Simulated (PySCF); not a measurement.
Gas-phase reaction: (CH₃)₃Si + 3 CH ⇌ H₃SiCCH + C₄H₈ (cyclic)

Computed with PySCF (xtb for GFN2) and rigid-rotor harmonic-oscillator thermochemistry at 1 bar. † marks an energy on the PBE0/def2-TZVP geometry and frequencies; other levels use their own. Open shells (unrestricted): (CH₃)₃Si (multiplicity 2), CH (multiplicity 2, electronic degeneracy 4); the rest are closed-shell singlets. GFN2 has no spin-polarisation term. Spin-orbit splitting is ignored; it lowers the true energy and changes the entropy of CH. (CH₃)₃Si: computed as isolated molecules; such fragments, hydroxides, amides, oligomers or adducts are transient or little studied in the gas. The harmonic model lacks anharmonicity and excited electronic states, which grow with temperature; levels with a mode under 35 cm⁻¹ are left out. Internal rotation in (CH₃)₃Si is treated as a harmonic vibration of one conformer, which makes the entropy rough. Warning, spin contamination: CH (BLYP/def2-TZVP†, M06-2X/def2-TZVP†, PBE/def2-TZVP†, PBE0/def2-SVP†, PBE0/def2-TZVP).

ΔH° and ΔS° at 298 K: BLYP/def2-TZVP† -1508 kJ, -355 J/K; GFN2-xTB -2030 kJ, -352 J/K; M06-2X/def2-TZVP† -1555 kJ, -355 J/K; PBE/def2-TZVP† -1604 kJ, -355 J/K; PBE0/def2-SVP† -1611 kJ, -355 J/K; PBE0/def2-TZVP -1570 kJ, -355 J/K.

**Question.** With the heat capacities included, give log10 K (1 bar) at 1000, 1200, 1800, 2000, 2500 K from BLYP/def2-TZVP†, GFN2-xTB, M06-2X/def2-TZVP†, PBE/def2-TZVP†, PBE0/def2-SVP†, PBE0/def2-TZVP.

**Answer.** 
```
T (K)  BLYP/def2-TZVP†  GFN2-xTB  M06-2X/def2-TZVP†  PBE/def2-TZVP†  PBE0/def2-SVP†  PBE0/def2-TZVP
-----  ---------------  --------  -----------------  --------------  --------------  --------------
1000              59.4      86.9               61.8            64.3            64.7            62.6
1200              46.1      69.2               48.1            50.3            50.6            48.8
1800              24.1      39.7               25.5            26.9            27.1            25.9
2000              19.7      33.8               21.0            22.2            22.4            21.4
2500              11.9      23.3               12.9            13.9            14.0            13.2
```
